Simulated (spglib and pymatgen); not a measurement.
**KLaGeS₄ in P2₁**

Space group P2₁ (No. 4); a = 6.719 Å, b = 6.742 Å, c = 8.727 Å, α = γ = 90.00°, β = 107.58°

```
atom  site  symmetry       x       y       z
----  ----  --------  ------  ------  ------
K       2a         1  0.2715  0.9851  0.0656
La      2a         1  0.2324  0.0001  0.5544
Ge      2a         1  0.2166  0.4742  0.3127
S       2a         1  0.9802  0.2300  0.2676
S       2a         1  0.4144  0.4714  0.1521
S       2a         1  0.0139  0.7432  0.2797
S       2a         1  0.4090  0.4352  0.5707
```

### Question
Generate every atomic position in the conventional cell.

### Answer
14 atoms, in fractional coordinates:

```
atom       x       y       z
----  ------  ------  ------
K     0.2715  0.9851  0.0656
K     0.7285  0.4851  0.9344
La    0.2324  0.0001  0.5544
La    0.7676  0.5001  0.4456
Ge    0.2166  0.4742  0.3127
Ge    0.7834  0.9742  0.6873
S     0.0198  0.7300  0.7324
S     0.9802  0.2300  0.2676
S     0.4144  0.4714  0.1521
S     0.5856  0.9714  0.8479
S     0.0139  0.7432  0.2797
S     0.9861  0.2432  0.7203
S     0.4090  0.4352  0.5707
S     0.5910  0.9352  0.4293
```

Structure: Materials Project mp-559043, relaxed with DFT. By spglib and pymatgen, symprec 0.01 Å.
